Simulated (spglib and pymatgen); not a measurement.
# Rb2NaScCl6: a form to analyse

```cif
data_Cl24Na4Rb8Sc4
_chemical_formula_sum 'Rb8 Na4 Sc4 Cl24'
_space_group_name_H-M_alt 'Fm-3m'
_space_group_IT_number 225
_space_group_name_Hall '-F 4 2 3'
_cell_length_a 10.38136
_cell_length_b 10.38136
_cell_length_c 10.38136
_cell_angle_alpha 90.000
_cell_angle_beta 90.000
_cell_angle_gamma 90.000
loop_
_atom_site_label
_atom_site_type_symbol
_atom_site_symmetry_multiplicity
_atom_site_Wyckoff_symbol
_atom_site_fract_x
_atom_site_fract_y
_atom_site_fract_z
_atom_site_occupancy
Rb1 Rb 8 c 0.25000 0.25000 0.25000 1
Na1 Na 4 b 0.50000 0.50000 0.50000 1
Sc1 Sc 4 a 0.00000 0.00000 0.00000 1
Cl1 Cl 24 e 0.00000 0.00000 0.23942 1
```

### Question
List the strongest reflections for Cu Kα radiation (λ = 1.54184 Å).

### Answer
Simulated powder pattern, Cu Kα, λ = 1.54184 Å (kinematic, ideal powder, no thermal factors, no anomalous dispersion; the 30 strongest lines at most, above 1 %, up to 2θ = 90°):

```tsv
2θ (°)	d (Å)	I/Imax (%)	hkl
14.78	5.994	7.5	(111)
17.08	5.191	1.4	(200)
24.25	3.670	70	(220)
29.81	2.997	99	(222)
34.56	2.595	100	(400)
38.79	2.321	1.9	(420)
42.67	2.119	31	(422)
45.40	1.998	2.4	(511)+(333)
49.68	1.835	64	(440)
52.12	1.755	1.2	(531)
52.92	1.730	1.2	(442)+(600)
56.02	1.641	15	(620)
59.02	1.565	35	(622)
61.93	1.498	21	(444)
64.05	1.454	1.3	(551)+(711)
67.52	1.387	16	(642)
72.89	1.298	9.3	(800)
78.12	1.223	7.5	(822)+(660)
80.69	1.191	14	(662)
83.24	1.161	26	(840)
88.31	1.107	4.2	(664)
```

Coordinates from mp-1113963 of the Materials Project (computed, not measured). Worked out with spglib and pymatgen to 0.01 Å.
